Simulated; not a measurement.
Someone proposes this structure and relaxes it. CSi3, start arrangement: linear chain, atoms in the order Si-Si-Si-C.

```xyz
4

Si     0.0000     0.0000    -3.1335
Si     0.0000     0.0000    -1.0445
Si     0.0000     0.0000     1.0445
C      0.0000     0.0000     3.1335
```
Charge 0, spin multiplicity 1.

Question: Does this structure survive relaxation with PBE0-D3(BJ)/def2-TZVP, restricted as run, and what comes out?

Answer: After 5 energy evaluations the energy has fallen by 21.5 kcal/mol and the network of the start is kept, and the end is a linear chain Si–Si–Si–C. The end point (C∞v): saddle of order 1 or more (92i, 36i, 25i cm⁻¹; values under 40i may be noise). The lowest imaginary mode moves mainly Si3, C4, Si2. The symmetry of the start probably held the run here.
Pushed off the saddle, the structure relaxes by a further 100.3 kcal/mol and now the atoms rearrange to a network that is three-dimensional, 5 bonds (1 C with 2 neighbours, 1 Si with 2 neighbours, 2 Si with 3 neighbours). Newly counted as bonds: Si1–Si3 (4.34 → 2.34 Å), Si2–C4 (3.92 → 1.82 Å). The end point (Cs): minimum.

Final geometry:
```xyz
4

Si     0.4930    -0.1302    -1.7660
Si    -1.2019     0.1581    -0.1773
Si     1.0557     0.1503     0.4889
C     -0.4574    -0.1782     1.4543
```

Another start of this set ends 52.4 kcal/mol lower at this level (planar, 5 bonds (1 C with 3 neighbours, 2 Si with 2 neighbours, 1 Si with 3 neighbours); C2v). The multiplicity was held at 1; other spin states were not compared, and one may lie lower. At the first point: This linear structure has bending modes that are not degenerate, as happens for one component of a Π or Δ state; one real determinant describes such a state only in part, and the triplet of the same configuration is expected lower. Bonds are judged by distance (1.2 times the sum of covalent radii, 1.32 for bridging hydrogen, 1.5 where pieces are held stiffly; atoms across a flat four-ring of two O, N, S or halogen bridges, and doubly bridged s-block atoms, are not joined).
